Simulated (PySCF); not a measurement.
Gas-phase reaction: 2 CH2NH + 2 (CH3)2SiH2 → 2 H3SiN(CH3)2 + C2H2 (acetylene) + 2 H

Method: PySCF energies (xtb for GFN2) plus ideal-gas RRHO corrections (1 bar). † marks an energy on the PBE0/def2-TZVP geometry and frequencies; other levels use their own. Open shells (unrestricted): H (multiplicity 2); the rest are closed-shell singlets. GFN2 has no spin-polarisation term. CH2NH: computed as isolated molecules; such fragments, hydroxides, amides, oligomers or adducts are transient or little studied in the gas. The harmonic model lacks anharmonicity and excited electronic states, which grow with temperature; levels with a mode under 35 cm⁻¹ are left out. Internal rotation in (CH3)2SiH2, H3SiN(CH3)2 is treated as a harmonic vibration of one conformer, which makes the entropy rough.

ΔH° and ΔS° at 298 K: BLYP/def2-TZVP† 637 kJ, 36 J/K; GFN2-xTB 339 kJ, 26 J/K; HF/def2-TZVP† 515 kJ, 36 J/K; M06-2X/def2-TZVP† 584 kJ, 36 J/K; PBE/def2-SVP 602 kJ, 33 J/K; PBE/def2-TZVP† 623 kJ, 36 J/K.

**Question.** With the heat capacities included, give log10 K (1 bar) at 500, 1200, 1400, 1800, 2000 K from BLYP/def2-TZVP†, GFN2-xTB, HF/def2-TZVP†, M06-2X/def2-TZVP†, PBE/def2-SVP, PBE/def2-TZVP†.

**Answer.** 
```
T (K)  BLYP/def2-TZVP†  GFN2-xTB  HF/def2-TZVP†  M06-2X/def2-TZVP†  PBE/def2-SVP  PBE/def2-TZVP†
-----  ---------------  --------  -------------  -----------------  ------------  --------------
500              -64.5     -33.9          -51.7              -58.9         -61.0           -63.0
1200             -24.8     -12.2          -19.5              -22.5         -23.5           -24.2
1400             -20.6      -9.9          -16.1              -18.7         -19.5           -20.1
1800             -15.1      -6.8          -11.5              -13.5         -14.2           -14.6
2000             -13.1      -5.6           -9.9              -11.7         -12.3           -12.7
```
